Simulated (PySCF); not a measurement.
Gas-phase reaction: 2 GaHCl₂ + N → GaCl₂NH₂ + GaCl₂

Method: PySCF energies plus ideal-gas RRHO corrections (1 bar). † marks an energy on the PBE0/def2-TZVP geometry and frequencies; other levels use their own. MP2 freezes the core. 6-31G* has spherical d functions here. Open shells (unrestricted): N (multiplicity 4), GaCl₂ (multiplicity 2); the rest are closed-shell singlets. Ga: all electrons, no relativistic terms. GaHCl₂, GaCl₂NH₂, GaCl₂: computed as isolated molecules; such fragments, hydroxides, amides, oligomers or adducts are transient or little studied in the gas. MP2 isn't extrapolated to the basis-set limit.

MP2/def2-TZVPP† gives ΔH°(298 K) = -437 kJ.

Question: What do LDA/def2-TZVP†, PBE/def2-TZVP†, HF/6-31G* give?

Answer: LDA/def2-TZVP†: -558 kJ; PBE/def2-TZVP†: -482 kJ; HF/6-31G*: -167 kJ. For scale, ΔH°(298 K) is -437 kJ at this level, -439 kJ at ωB97M-V/def2-TZVP†, and runs from -778 to -167 kJ over the 20 levels computed.
